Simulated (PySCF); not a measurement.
Gas-phase reaction: C4H8 (trans-2-butene) + 2 C → 2 C3H4 (allene)

Computed with PySCF (xtb for GFN2) and rigid-rotor harmonic-oscillator thermochemistry at 1 bar. Table values come from the NASA 1993 polynomials. † marks an energy on the PBE0/def2-TZVP geometry and frequencies; other levels use their own. CCSD(T) freezes the core. 6-31G* has spherical d functions here. Open shells (unrestricted): C (multiplicity 3, electronic degeneracy 9); the rest are closed-shell singlets. GFN2 has no spin-polarisation term. Spin-orbit splitting is ignored; it lowers the true energy and changes the entropy of C. B3LYP is the form with VWN-RPA correlation. CCSD(T) isn't extrapolated to the basis-set limit. The harmonic model lacks anharmonicity and excited electronic states, which grow with temperature; levels with a mode under 35 cm⁻¹ are left out. Internal rotation in C4H8 (trans-2-butene) is treated as a harmonic vibration of one conformer, which makes the entropy rough. The table's entry may be an old estimate for C4H8 (trans-2-butene) (not checked at source).

log10 K (1 bar standard state):

| T (K) | table | B3LYP/6-31G* | CCSD(T)/def2-SVP† | GFN2-xTB |
|---|---|---|---|---|
| 600 | 84.0 | 84.0 | 78.8 | 119.6 |
| 1200 | 38.6 | 38.5 | 35.9 | 56.4 |
| 1800 | 23.4 | 23.3 | 21.6 | 35.3 |
| 2000 | 20.4 | 20.2 | 18.7 | 31.0 |
| 2500 | 14.9 | 14.7 | 13.5 | 23.4 |
Ten kJ in ΔG° is worth 0.87 decades in K at 600 K and 0.21 at 2500 K.
